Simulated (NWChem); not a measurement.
```json
[
 {"": "A", "SMILES": "[I][Pb][SH]", "formula": "PbHSI, singlet", "geometry optimised at": "PBE0/def2-SVP"},
 {"": "B", "SMILES": "[SH][Pb][Br]", "formula": "PbHSBr, singlet", "geometry optimised at": "PBE0/def2-SVP"},
 {"": "C", "SMILES": "O=C=[N][GaH2]", "formula": "CH2GaNO", "geometry optimised at": "PBE0/def2-SVP"},
 {"": "D", "SMILES": "BN=C=O", "formula": "CH2BNO", "geometry optimised at": "PBE0/def2-SVP"}
]
```

Question: Rank by static isotropic polarisability, lowest first, as NWChem gives it at CAM-B3LYP/def2-SVPD; def2 core potentials past Kr. Flexible species stand in one conformer each, which need not be the lowest.

Answer: D (38.3 bohr³), C (50.2 bohr³), B (92.9 bohr³), A (109.4 bohr³)
